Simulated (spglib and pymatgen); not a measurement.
# Sr(GeAu)₂ in I4/mmm

Space group I4/mmm (No. 139); a = b = 4.5509 Å, c = 10.3522 Å, α = β = γ = 90.00°

```csv
atom,site,symmetry,x,y,z
Sr,2a,4/mmm,0.0000,0.0000,0.0000
Ge,4e,4mm,0.0000,0.0000,0.3787
Au,4d,-4m2,0.0000,0.5000,0.2500
```

How many optical modes are there at Γ, of which symmetry, and which show in IR and Raman spectra?

Point group 4/mmm, 5 atoms in the primitive cell, 15 modes. Γ = A1g + B1g + 2Eg + 3A2u + 3Eu. Acoustic: A2u + Eu. IR active: 2A2u + 2Eu. Raman active: A1g + B1g + 2Eg. Silent: none. (Labels as in phonopy's character tables, standard setting.)

Coordinates from mp-13918 of the Materials Project (computed, not measured). By spglib and pymatgen, symprec 0.01 Å.
